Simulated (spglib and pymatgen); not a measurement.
```yaml
crystal:
  lattice:
    - [14.86979, 0.00000, 0.00000]
    - [-7.43490, 12.87762, 0.00000]
    - [0.00000, 0.00000, 4.44776]
  atoms:
    - { symbol: K, position: [0.71670, 0.00000, 0.50000] }
    - { symbol: K, position: [0.28330, 0.28330, 0.50000] }
    - { symbol: K, position: [0.00000, 0.71670, 0.50000] }
    - { symbol: K, position: [0.66667, 0.33333, 0.50000] }
    - { symbol: K, position: [0.33333, 0.66667, 0.50000] }
    - { symbol: Dy, position: [0.32395, 0.00000, 0.00000] }
    - { symbol: Dy, position: [0.67605, 0.67605, 0.00000] }
    - { symbol: Dy, position: [0.00000, 0.32395, 0.00000] }
    - { symbol: I, position: [0.17590, 0.00000, 0.50000] }
    - { symbol: I, position: [0.82410, 0.82410, 0.50000] }
    - { symbol: I, position: [0.00000, 0.17590, 0.50000] }
    - { symbol: I, position: [0.23899, 0.44401, 0.00000] }
    - { symbol: I, position: [0.20502, 0.76101, 0.00000] }
    - { symbol: I, position: [0.55599, 0.79498, 0.00000] }
    - { symbol: I, position: [0.44401, 0.23899, 0.00000] }
    - { symbol: I, position: [0.76101, 0.20502, 0.00000] }
    - { symbol: I, position: [0.79498, 0.55599, 0.00000] }
    - { symbol: I, position: [0.00000, 0.46830, 0.50000] }
    - { symbol: I, position: [0.46830, 0.00000, 0.50000] }
    - { symbol: I, position: [0.53170, 0.53170, 0.50000] }
```

**Question.** Compute the reciprocal basis b1, b2, b3 (a_i·b_j = 2π δ_ij).

**Answer.** rows in 1/Å:
```
0.4225  0.2440  0.0000
0.0000  0.4879  0.0000
0.0000  0.0000  1.4127
```

Zone volume 0.2912 Å⁻³.

**Question.** How many irreducible k-points remain of a Γ-centred 3×3×8 mesh, with time reversal?

**Answer.** 15 of 72.

**Question.** Give a standard band path and its points in this reciprocal basis.

**Answer.** This is not unique; one that fits is the path of Hinuma et al. (seekpath, lattice type hP2): Γ–M, M–K, K–Γ, Γ–A, A–L, L–H, H–A, L–M, H–K.

| point | k1 | k2 | k3 |
|---|---|---|---|
| Γ | 0.0000 | 0.0000 | 0.0000 |
| M | 0.5000 | 0.0000 | 0.0000 |
| K | 0.3333 | 0.3333 | 0.0000 |
| A | 0.0000 | 0.0000 | 0.5000 |
| L | 0.5000 | 0.0000 | 0.5000 |
| H | 0.3333 | 0.3333 | 0.5000 |

Structure: Materials Project mp-30189, relaxed with DFT. Analysis: spglib and pymatgen, 0.01 Å.
